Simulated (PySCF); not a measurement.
C2H8GeMg. Atoms are numbered in the order given.

```xyz
12

Mg     0.5036    -0.5671    -0.2520
C      1.6887    -1.8919    -1.3940
C      1.5865    -1.7472    -2.9226
H      1.4261    -2.9260    -1.0992
H      2.7422    -1.7675    -1.0776
H      1.8859    -0.7415    -3.2663
H      0.5577    -1.9110    -3.2883
H      2.2290    -2.4667    -3.4638
Ge    -0.9562     1.0645     1.1456
H     -1.0009     0.7334     2.6641
H     -0.4885     2.5460     1.0840
H     -2.4490     1.1091     0.7132
```
Charge 0, spin multiplicity 1.

Coordinates come from a B3LYP-D3(BJ)/def2-SVP optimisation. The structure was generated by enumeration; whether it is a known compound was not checked. One conformer was computed; it need not be the lowest.

All values below come from PBE/def2-TZVP in PySCF.

ESP charges are fitted to the potential on shells at 1.4 to 2.0 van der Waals radii. Atomic charges (e):

```
atom  Löwdin  ESP fit    IAO  meta-Löwdin  Mulliken
----  ------  -------  -----  -----------  --------
Mg1      ___     0.57   1.22         1.11      0.57
C2       ___    -0.19  -0.84        -0.73     -0.53
C3     -0.36    -0.05  -0.42        -0.34     -0.36
H4      0.14    -0.01   0.12         0.10      0.13
H5      0.14    -0.01   0.12         0.10      0.13
H6      0.12     0.00   0.13         0.10      0.11
H7      0.12     0.00   0.13         0.10      0.11
H8      0.11     0.02   0.13         0.11      0.11
Ge9      ___    -0.31  -0.44        -0.46     -0.24
H10    -0.04    -0.01  -0.06        -0.03     -0.01
H11    -0.04     0.00  -0.06        -0.03     -0.01
H12    -0.04     0.00  -0.06        -0.03     -0.01
```

Some entries are withheld; supply them. (The exact figures need the calculation; the answer reports its results.)


- Mg1, Löwdin: 0.32
- C2, Löwdin: -0.54
- Ge9, Löwdin: 0.08
